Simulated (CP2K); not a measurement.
A self-consistent single point of Si (R-3m, 2 atoms in the cell) with CP2K.

Level of theory: PBEsol, GPW, DZVP-MOLOPT-SR-GTH basis, GTH-PBE potentials (GTH_POTENTIALS) (CP2K).

```yaml
crystal:
  lattice:
    - [3.82878, 0.00000, 0.00000]
    - [1.91439, 3.31582, 0.00000]
    - [1.91439, 1.10527, 3.12618]
  atoms:
    - { symbol: Si, position: [0.00533, 0.00533, 0.00533] }
    - { symbol: Si, position: [0.25000, 0.25000, 0.25000] }
```

Reference input (self-consistent single point, DFT PBEsol, GPW, DZVP-MOLOPT-SR-GTH basis, GTH-PBE potentials (GTH_POTENTIALS)): CUTOFF = 400 Ry; REL_CUTOFF = 50 Ry; SMEAR/METHOD = FERMI_DIRAC; ELECTRONIC_TEMPERATURE = 116.05 K; KPOINTS/SCHEME = MONKHORST-PACK 4 4 4; GAMMA_CENTERED = T; XC_FUNCTIONAL = PBE:PBESOL; Si/BASIS_SET = DZVP-MOLOPT-SR-GTH; Si/POTENTIAL = GTH-PBE-q4; METHOD = GPW; EPS_DEFAULT = 1e-10; NGRIDS = 4. This run's input differs from it in these lines:

```diff
@@ -40,4 +40,3 @@
     &KPOINTS
-      SCHEME MONKHORST-PACK 4 4 4
-      GAMMA_CENTERED T
+      SCHEME MONKHORST-PACK 10 10 10
     &END KPOINTS
```

Log, with long lists cut:

```
 SCF WAVEFUNCTION OPTIMIZATION

  Step     Update method      Time    Convergence         Total energy    Change
     1 NoMix/Diag. 0.30E+00      -     1.09298526        -7.9466771432 -7.95E+00
     2 Broy./Diag. 0.30E+00      -     0.00446458        -7.9202498407  2.64E-02
     3 Broy./Diag. 0.30E+00      -     0.01562178        -7.8179022670  1.02E-01
     4 Broy./Diag. 0.30E+00      -     0.00058241        -7.8482864263 -3.04E-02
     5 Broy./Diag. 0.30E+00      -     0.00126961        -7.8509253904 -2.64E-03
     6 Broy./Diag. 0.30E+00      -     0.00025275        -7.8537474235 -2.82E-03
     7 Broy./Diag. 0.30E+00      -     0.00016164        -7.8553732568 -1.63E-03
     8 Broy./Diag. 0.30E+00      -     0.00000184        -7.8556039988 -2.31E-04
     9 Broy./Diag. 0.30E+00      -     0.00000227        -7.8556661800 -6.22E-05
    10 Broy./Diag. 0.30E+00      -     0.00000003        -7.8556728704 -6.69E-06
  *** SCF run converged in    10 steps ***

  Overlap energy of the core charge distribution:               0.00000000001973
  Self energy of the core charge distribution:                -20.51598485628205
  Core Hamiltonian energy:                                      4.30964857333411
  Hartree energy:                                              10.74219795813883
  Exchange-correlation energy:                                 -2.39153454561848
  Electronic entropic energy:                                  -0.00000000000000
  Fermi energy:                                                 0.20789841806670

  Total energy:                                                -7.85567287040786
  Total energy (extrapolated to T->0):                         -7.85567287040786

   [... lines left out ...]

 STRESS| Analytical stress tensor [bar]
 STRESS|                        x                   y                   z
 STRESS|      x        3.40728947556E+04   1.53531185719E+04   1.08560962590E+04
 STRESS|      y        1.53531185719E+04   1.63443771832E+04   6.26755968000E+03
 STRESS|      z        1.08560962590E+04   6.26755968000E+03   1.19124815078E+04
 STRESS| 1/3 Trace                                             2.07765844822E+04
```

The run converged in 10 iterations. Against the reference run the free energy falls by 101 meV/atom, the pressure goes from 2.77 to 2.08 GPa, the largest force goes from 0.784 to 0.759 eV/Å and the gap on the mesh goes from 0.374 to 0.519 eV.

The starting cell has typed, rounded lattice constants, without a prior relaxation at this level. Its lattice was rescaled by up to half a per cent. One atom was moved a little off its site on purpose. Values carry the incompleteness of an atom-centred basis. The potentials were made for another functional than the one used. Another mesh or the band path of this cell gives a smaller gap, so this value is not converged in the mesh.
